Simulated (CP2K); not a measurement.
Two runs for the C K edge of 2-borylpyrrole. Run A: CP2K XAS_TDP, all-electron GAPW, PBEh(45%), aug-cc-pVDZ, TDA, no relativity. Run B differs in one setting.

First lines with a strength over 0.0015. A:

| atom | energy (eV) | states | strength, one atom |
| --- | --- | --- | --- |
| C2 (bonded to B, C and N) | 281.48 | 1 | 0.0099 |
|  | 283.37 | 1 | 0.0462 |
|  | 284.50 | 1 | 0.0016 |
|  | 285.81 | 1 | 0.0019 |
|  | 285.85 | 1 | 0.0060 |
| C3 (bonded to 2 C and H) | 280.89 | 1 | 0.0450 |
|  | 284.40 | 1 | 0.0070 |
|  | 284.42 | 1 | 0.0074 |
|  | 284.97 | 1 | 0.0038 |
|  | 285.70 | 1 | 0.0025 |
| C4 (bonded to 2 C and H) | 282.27 | 1 | 0.0253 |
|  | 282.43 | 1 | 0.0275 |
|  | 284.05 | 1 | 0.0083 |
|  | 284.76 | 1 | 0.0022 |
|  | 285.51 | 1 | 0.0032 |
| C5 (bonded to C, N and H) | 282.00 | 1 | 0.0499 |
|  | 284.97 | 1 | 0.0120 |
|  | 285.18 | 1 | 0.0082 |
|  | 286.01 | 1 | 0.0017 |
|  | 286.35 | 1 | 0.0017 |

B:

| atom | energy (eV) | states | strength, one atom |
| --- | --- | --- | --- |
| C2 (bonded to B, C and N) | 286.95 | 1 | 0.0097 |
|  | 288.83 | 1 | 0.0453 |
|  | 289.97 | 1 | 0.0016 |
|  | 291.27 | 1 | 0.0018 |
|  | 291.32 | 1 | 0.0059 |
| C3 (bonded to 2 C and H) | 286.57 | 1 | 0.0441 |
|  | 290.08 | 1 | 0.0069 |
|  | 290.09 | 1 | 0.0073 |
|  | 290.65 | 1 | 0.0037 |
|  | 291.38 | 1 | 0.0024 |
| C4 (bonded to 2 C and H) | 288.03 | 1 | 0.0248 |
|  | 288.18 | 1 | 0.0270 |
|  | 289.81 | 1 | 0.0081 |
|  | 290.51 | 1 | 0.0022 |
|  | 291.27 | 1 | 0.0032 |
| C5 (bonded to C, N and H) | 287.56 | 1 | 0.0489 |
|  | 290.53 | 1 | 0.0118 |
|  | 290.74 | 1 | 0.0080 |
|  | 291.57 | 1 | 0.0017 |
|  | 291.90 | 1 | 0.0016 |

**Question.** Which was it: scalar relativity switched on, the functional, the basis, GW2X switched on?

GW2X switched on. GW2X shifts an atom's lines together and keeps their spacings. Against PBEh(45%) in aug-cc-pVDZ, the leading lines move by +5.46 eV (C2, to 288.83), +5.68 eV (C3, to 286.57), +5.76 eV (C4, to 288.03) and +5.56 eV (C5, to 287.56).

Wall times in the study that this comes from, which may hold more runs than are used here (CP2K, core-level spectrum, PBEh(45%), all-electron, C4H6BN, 12 atoms, basis aug-cc-pVDZ): 2 runs, 44 s to 1.9 min each, on 2 threads of Arm Neoverse V1, shared host.

[Hosts, paths, dates, database ids (printed as entryN), source tags and the programs' standing remarks are cut or masked in the printed files.]
